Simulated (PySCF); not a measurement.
Computed shifts of a molecule C2H3BF2O, HF/pcSseg-1 (PySCF), GIAO, gas phase, equivalent atoms averaged, in ppm (number of nuclei): ¹⁹F: -61.5 (1), -217.6 (1). ¹³C: 78.6 (1), 68.5 (1). ¹H: 5.10 (1), 4.74 (1), 4.63 (1). References: ¹⁹F against CFCl3 (σ = 238.5 ppm); ¹¹B against BF3 (σ = 102.7 ppm); ¹⁷O against H2O (σ = 333.0 ppm); ¹³C against TMS (σ = 192.6 ppm); ¹H against TMS (σ = 31.99 ppm), references at their B3LYP-D3(BJ)/def2-TZVP geometries, non-relativistic. Coordinates come from a B3LYP-D3(BJ)/def2-SVP optimisation. The values are those of a single conformer.

Q: Which molecule gave these data?
A) FB1OC[C@H]1F
B) OB(F)/C=C/F
C) C=COB(F)F
D) O=CCB(F)F

A: A, FB1OC[C@H]1F
